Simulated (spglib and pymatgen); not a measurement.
Space group I4/mmm (No. 139); a = 4.476 Å, b = 4.476 Å, c = 9.186 Å, α = 90.00°, β = 90.00°, γ = 90.00°

```csv
atom,site,symmetry,x,y,z
Li,2a,4/mmm,0.0000,0.0000,0.0000
In,4d,-4m2,0.0000,0.5000,0.2500
In,2b,4/mmm,0.0000,0.0000,0.5000
```

The cell is strained by -2 % along [010]; perpendicular directions and fractional coordinates are kept.

Q: What space group results, and how do the sites split?

A: Orthorhombic, point group mmm (order 8, from 16), Pearson symbol oI8. Geometry alone; nothing is said of energy. Sites in one of the equivalent settings:

Space group Immm (No. 71); a = 4.3865 Å, b = 4.4760 Å, c = 9.1860 Å, α = β = γ = 90.00°

```tsv
atom	site	symmetry	x	y	z
Li	2a	mmm	0.0000	0.0000	0.0000
In	4j	mm2	0.0000	0.5000	0.2500
In	2c	mmm	0.0000	0.0000	0.5000
```

The structure is the DFT-relaxed one (GGA, GGA+U or r2SCAN) of Materials Project entry mp-973748. Worked out with spglib and pymatgen to 0.01 Å.
